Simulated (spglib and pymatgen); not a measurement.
## Li3Mg in Pmm2

Space group Pmm2 (No. 25); a = 3.051 Å, b = 5.055 Å, c = 5.277 Å, α = β = γ = 90.00°

```
atom  site  symmetry       x       y       z
----  ----  --------  ------  ------  ------
Li      1a       mm2  0.0000  0.0000  0.9945
Li      1c       mm2  0.5000  0.0000  0.4934
Li      1d       mm2  0.5000  0.5000  0.8360
Mg      1b       mm2  0.0000  0.5000  0.3427
```

Q: What layers does a cut along (110) meet, and what is the surface unit cell?

A: Surface mesh 5.277 Å × 5.905 Å, angle 90.0°, area 31.16 Å². The stacking repeats (up to a lateral shift) every 2.612 Å. Layers (atoms within 0.1 Å grouped), per mesh:

| layer | height (Å) | atoms | gap to next (Å) |
|---|---|---|---|
| 1 | 0.00 | Li Mg | 1.31 |
| 2 | 1.31 | Li2 | 1.31 |

The structure is the DFT-relaxed one (GGA, GGA+U or r2SCAN) of Materials Project entry mp-976139. Worked out with spglib and pymatgen to 0.01 Å.
